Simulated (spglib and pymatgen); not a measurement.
This cell was written in a non-standard basis with a shifted origin.

```
Yb5Ge4
1.0
    0.00000    15.51624     0.00000
   -7.49619    15.51624    -7.86746
   -7.49619   -15.51624     0.00000
Ge Yb
16 20
Cartesian
 -8.88141   5.93822  -6.05409
 -2.29751   2.65219  -1.11089
-11.12742   7.12428  -5.64577
 -6.46704  10.41031  -5.04462
 -5.13332  -0.63384  -1.71204
 -2.71894  10.41031  -2.72151
-13.54179   2.65219  -6.65524
 -4.46503  -5.10593  -0.91247
-11.79570   2.65219  -4.84620
 -7.37932   7.12428  -2.12036
 -5.13332   5.93822  -1.71204
 -8.88141  14.88240  -6.05409
 -8.04761   2.65219  -2.91993
 -8.21313  10.41031  -6.85366
-11.12742  13.69634  -5.64577
 -7.37932  -1.81990  -2.12036
 -6.42079  15.80267  -4.44087
-11.34106  16.18732  -7.24121
 -8.66777  12.39142  -4.45865
 -8.88831  18.16843  -5.78408
-10.16888   5.01795  -3.32526
-11.34106  20.14954  -7.24121
-11.12052  10.41031  -5.91578
 -5.14021   2.65219  -1.98205
 -7.37243  -5.10593  -1.85035
 -7.59297   0.67108  -0.52492
 -7.59297 -10.88294  -0.52492
-13.58804   8.04455  -7.25899
 -4.91967   8.42920  -3.30748
-13.58804  12.77607  -7.25899
 -6.42079   5.01795  -4.44087
 -4.91967  12.39142  -3.30748
-10.16888   0.28643  -3.32526
 -2.34376  -2.74017  -0.50714
 -2.34376   8.04455  -0.50714
 -8.66777   8.42920  -4.45865
```

Task: Reduce this cell to its standard setting and name the space group.

Result: Orthorhombic, point group mmm, Pearson symbol oP36; the primitive cell holds 36 atoms. Sites, in one of the equivalent choices of origin:

Space group Pnma (No. 62); a = 7.4962 Å, b = 15.5162 Å, c = 7.8675 Å, α = 90.00°, β = 90.00°, γ = 90.00°

| atom | site | symmetry | x | y | z |
|---|---|---|---|---|---|
| Yb | 8d | 1 | 0.1783 | 0.1223 | 0.6768 |
| Yb | 8d | 1 | 0.0219 | 0.0975 | 0.1791 |
| Yb | 4c | .m. | 0.3511 | 0.2500 | 0.0084 |
| Ge | 8d | 1 | 0.1498 | 0.5382 | 0.4741 |
| Ge | 4c | .m. | 0.0281 | 0.7500 | 0.1024 |
| Ge | 4c | .m. | 0.2390 | 0.2500 | 0.3724 |

The structure is the DFT-relaxed one (GGA, GGA+U or r2SCAN) of Materials Project entry mp-21300. Worked out with spglib and pymatgen to 0.01 Å.
